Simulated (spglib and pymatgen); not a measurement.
Simulated powder pattern, Co Kα, λ = 1.79026 Å (kinematic, ideal powder, no thermal factors, no anomalous dispersion; the 14 strongest lines at most, above 1 %, up to 2θ = 90°):

```tsv
2θ (°)	I/Imax (%)
40.74	73
41.21	8.4
41.52	12
48.05	11
48.32	100
48.74	7.9
53.83	74
59.58	13
65.34	5.3
68.54	8.1
75.22	25
83.42	5.5
84.97	20
88.24	14
```

Problem. To which candidate does the pattern belong?
A. Y2Co7B3, P6/mmm (No. 191), a = b = 5.0506 Å, c = 12.7171 Å, α = β = 90.00°, γ = 120.00°
B. Y3Ni13B2, P6/mmm (No. 191), a = b = 4.9326 Å, c = 10.8520 Å, α = β = 90.00°, γ = 120.00°
C. Y(BO2)3, C2/c (No. 15), a = 9.6269 Å, b = 8.0453 Å, c = 6.1409 Å, α = γ = 90.00°, β = 126.18°
D. Y6CoBr10, P-1 (No. 2), a = 7.2791 Å, b = 8.9573 Å, c = 9.1244 Å, α = 108.24°, β = 97.12°, γ = 105.36°

Solution. A, Y2Co7B3, P6/mmm (No. 191), a = b = 5.0506 Å, c = 12.7171 Å, α = β = 90.00°, γ = 120.00°

Other candidates: Y6CoBr10, DFT-relaxed, Materials Project mp-1205373; Y3Ni13B2, DFT-relaxed, Materials Project mp-567863; Y(BO2)3, DFT-relaxed, Materials Project mp-754903.

The structure is the DFT-relaxed one (GGA, GGA+U or r2SCAN) of Materials Project entry mp-1190692. By spglib and pymatgen, symprec 0.01 Å.
